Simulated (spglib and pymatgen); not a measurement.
Space group P2₁/c (No. 14); a = 9.8790 Å, b = 6.6060 Å, c = 9.8682 Å, α = 90.00°, β = 102.07°, γ = 90.00°

| atom | site | symmetry | x | y | z |
|---|---|---|---|---|---|
| Ti | 4e | 1 | 0.2515 | 0.0762 | 0.1316 |
| Cl | 4e | 1 | 0.4287 | 0.0748 | 0.3050 |
| Cl | 4e | 1 | 0.1922 | 0.3871 | 0.0750 |
| Cl | 4e | 1 | 0.0797 | 0.9204 | 0.1932 |
| Cl | 4e | 1 | 0.6934 | 0.0782 | 0.0440 |

Problem. What layers does a cut along (100) meet, and what is the surface unit cell?

Solution. Surface mesh 6.606 Å × 9.868 Å, angle 90.0°, area 65.19 Å². The stacking repeats (up to a lateral shift) every 9.661 Å. Layers (atoms within 0.1 Å grouped), per mesh:

```csv
layer,height (Å),atoms,formal charge,gap to next (Å)
1,0.00,Cl2,-2,1.09
2,1.09,Cl2,-2,0.57
3,1.66,Ti2,+8,0.53
4,2.19,Cl2,-2,1.18
5,3.37,Cl2,-2,1.38
6,4.75,Cl2,-2,1.18
7,5.93,Cl2,-2,0.53
8,6.46,Ti2,+8,0.57
9,7.03,Cl2,-2,1.09
10,8.12,Cl2,-2,1.54
```

With formal charges Ti +4, Cl -1: the layers are charged, but a repeat unit that starts at layer 6 has no dipole, Tasker type II (non-polar for that cut).

Coordinates from mp-30092 of the Materials Project (computed, not measured). (spglib and pymatgen; tolerance 0.01 Å.)
